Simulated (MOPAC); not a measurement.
Input for MOPAC: AM1 on C2H6O2 (SMILES OCCO), a point of a torsion scan.

```
AM1 1SCF PRECISE CHARGE=0 THREADS=1
C2H6O2

O      1.52442858 1    -0.32239297 1     0.45855892 1
C      0.56086063 1     0.61882213 1     0.06049041 1
C     -0.69434411 1    -0.06078536 1    -0.53701803 1
O     -0.79693528 1    -1.40553519 1    -0.14449082 1
H      1.64214460 1    -0.96018930 1    -0.25673609 1
H      0.30242166 1     1.16579539 1     0.97139140 1
H      0.97744433 1     1.33180664 1    -0.66420807 1
H     -1.59263589 1     0.50518824 1    -0.25446567 1
H     -0.63272969 1    -0.08560866 1    -1.62847507 1
H     -0.65299872 1    -1.45717207 1     0.80884211 1
```

Output:

```
*******************************************************************************
 **                                                                           **
 **                              MOPAC v23.2.5                                **
 **                                                                           **
 *******************************************************************************
 ** MOPAC's Digital Object Identifier: https://doi.org/10.5281/zenodo.6511958 **
 **                                                                           **
 ** Please cite the open-source release paper for use of this MOPAC version:  **
 ** J. E. Moussa and J. J. P. Stewart (2026)                                  **
 ** MOPAC: An open-source semiempirical molecular orbital program             **
 ** J. Open Source Softw., 11(119), 8025, https://doi.org/10.21105/joss.08025 **
 *******************************************************************************

                              AM1 CALCULATION RESULTS

 *******************************************************************************
 *  AM1        - The AM1 Hamiltonian to be used
 *
 *
 *
 *                 CHARGE ON SYSTEM = 0
 *
 *
 *
 *  PRECISE    - TIGHTER CRITERIA TO BE USED
 *  1SCF       - DO 1 SCF AND THEN STOP
 *  THREADS=1  - MULTI-THREADING NOT USED
 *  T=         - A TIME OF 172800.0 SECONDS REQUESTED
 *  DUMP=N     - RESTART FILE WRITTEN EVERY 7200.0 SECONDS REQUESTED
 *******************************************************************************
AM1 1SCF PRECISE CHARGE=0 THREADS=1
 C2H6O2

   ATOM   CHEMICAL          X               Y               Z
  NUMBER   SYMBOL      (ANGSTROMS)     (ANGSTROMS)     (ANGSTROMS)

     1       O          1.52442858  *  -0.32239297  *   0.45855892  *
     2       C          0.56086063  *   0.61882213  *   0.06049041  *
     3       C         -0.69434411  *  -0.06078536  *  -0.53701803  *
     4       O         -0.79693528  *  -1.40553519  *  -0.14449082  *
     5       H          1.64214460  *  -0.96018930  *  -0.25673609  *
     6       H          0.30242166  *   1.16579539  *   0.97139140  *
     7       H          0.97744433  *   1.33180664  *  -0.66420807  *
     8       H         -1.59263589  *   0.50518824  *  -0.25446567  *
     9       H         -0.63272969  *  -0.08560866  *  -1.62847507  *
    10       H         -0.65299872  *  -1.45717207  *   0.80884211  *



          CARTESIAN COORDINATES

    NO.       ATOM           X           Y           Z

     1         O          1.5244     -0.3224      0.4586
     2         C          0.5609      0.6188      0.0605
     3         C         -0.6943     -0.0608     -0.5370
     4         O         -0.7969     -1.4055     -0.1445
     5         H          1.6421     -0.9602     -0.2567
     6         H          0.3024      1.1658      0.9714
     7         H          0.9774      1.3318     -0.6642
     8         H         -1.5926      0.5052     -0.2545
     9         H         -0.6327     -0.0856     -1.6285
    10         H         -0.6530     -1.4572      0.8088

  H: (AM1): M.J.S. DEWAR ET AL, J. AM. CHEM. SOC. 107 3902-3909 (1985)
  C: (AM1): M.J.S. DEWAR ET AL, J. AM. CHEM. SOC. 107 3902-3909 (1985)
  O: (AM1): M.J.S. DEWAR ET AL, J. AM. CHEM. SOC. 107 3902-3909 (1985)

           Empirical Formula: C2 H6 O2  =    10 atoms



      MOLECULAR POINT GROUP   :   C2


      RHF CALCULATION, NO. OF DOUBLY OCCUPIED LEVELS = 13


 -------------------------------------------------------------------------------
 AM1 1SCF PRECISE CHARGE=0 THREADS=1
 C2H6O2



     1SCF WAS SPECIFIED, SO BFGS WAS NOT USED
     SCF FIELD WAS ACHIEVED


                              AM1 CALCULATION
                                                       MOPAC v23.2.5 Linux




          FINAL HEAT OF FORMATION =       -109.79029 KCAL/MOL =    -459.36258 KJ/MOL


          COSMO AREA              =         96.18 SQUARE ANGSTROMS
          COSMO VOLUME            =         79.68 CUBIC ANGSTROMS

          IONIZATION POTENTIAL    =         10.852846 EV
          HOMO LUMO ENERGIES (EV) =        -10.853  3.342
          NO. OF FILLED LEVELS    =         13
          MOLECULAR WEIGHT        =         62.0682         POINT GROUP:  C2

          MOLECULAR DIMENSIONS (Angstroms)

            Atom       Atom       Distance
            H     8    H     5     3.55122
            H    10    H     7     3.53472
            H     9    H     6     2.99937


          SCF CALCULATIONS        =          1





   ATOM   CHEMICAL          X               Y               Z
  NUMBER   SYMBOL      (ANGSTROMS)     (ANGSTROMS)     (ANGSTROMS)

     1       O          1.52442858  *  -0.32239297  *   0.45855892  *
     2       C          0.56086063  *   0.61882213  *   0.06049041  *
     3       C         -0.69434411  *  -0.06078536  *  -0.53701803  *
     4       O         -0.79693528  *  -1.40553519  *  -0.14449082  *
     5       H          1.64214460  *  -0.96018930  *  -0.25673609  *
     6       H          0.30242166  *   1.16579539  *   0.97139140  *
     7       H          0.97744433  *   1.33180664  *  -0.66420807  *
     8       H         -1.59263589  *   0.50518824  *  -0.25446567  *
     9       H         -0.63272969  *  -0.08560866  *  -1.62847507  *
    10       H         -0.65299872  *  -1.45717207  *   0.80884211  *

                             CARTESIAN COORDINATES

   1    O        1.524428580    -0.322392970     0.458558920
   2    C        0.560860630     0.618822130     0.060490410
   3    C       -0.694344110    -0.060785360    -0.537018030
   4    O       -0.796935280    -1.405535190    -0.144490820
   5    H        1.642144600    -0.960189300    -0.256736090
   6    H        0.302421660     1.165795390     0.971391400
   7    H        0.977444330     1.331806640    -0.664208070
   8    H       -1.592635890     0.505188240    -0.254465670
   9    H       -0.632729690    -0.085608660    -1.628475070
  10    H       -0.652998720    -1.457172070     0.808842110


           Empirical Formula: C2 H6 O2  =    10 atoms



      MOLECULAR POINT GROUP   :   C2


                  EIGENVALUES
 -39.60157 -36.90023 -30.03003 -24.07182 -18.80574 -17.95113 -16.75377 -15.58372
 -14.96694 -13.94340 -12.08650 -11.98087 -10.85285   3.34245   3.38050   3.65351
   3.74579   4.29916   4.43505   4.55640   6.08105   6.28690


              NET ATOMIC CHARGES AND DIPOLE CONTRIBUTIONS

  ATOM NO.   TYPE          CHARGE      No. of ELECS.   s-Pop       p-Pop
    1          O          -0.325637        6.3256     1.86837     4.45727
    2          C          -0.058279        4.0583     1.23157     2.82671
    3          C          -0.058285        4.0583     1.23157     2.82671
    4          O          -0.325623        6.3256     1.86838     4.45724
    5          H           0.211438        0.7886     0.78856
    6          H           0.101187        0.8988     0.89881
    7          H           0.071311        0.9287     0.92869
    8          H           0.071296        0.9287     0.92870
    9          H           0.101141        0.8989     0.89886
   10          H           0.211451        0.7885     0.78855
 DIPOLE           X         Y         Z       TOTAL
 POINT-CHG.    -0.467     1.245    -0.431     1.398
 HYBRID        -0.018     0.050    -0.018     0.056
 SUM           -0.485     1.296    -0.448     1.454


          ATOMIC ORBITAL ELECTRON POPULATIONS

     Atom    s        px        py        pz
    1  O   1.86837   1.59723   1.42766   1.43237
    2  C   1.23157   0.89465   0.92376   1.00830
    3  C   1.23157   0.97053   0.84908   1.00710
    4  O   1.86838   1.94274   1.23505   1.27945
    5  H   0.78856
    6  H   0.89881
    7  H   0.92869
    8  H   0.92870
    9  H   0.89886
   10  H   0.78855

 **********************
 *                    *
 * JOB ENDED NORMALLY *
 *                    *
 **********************




 == MOPAC DONE ==
```

The run finished.

Cost: very roughly 0.020 core-seconds.
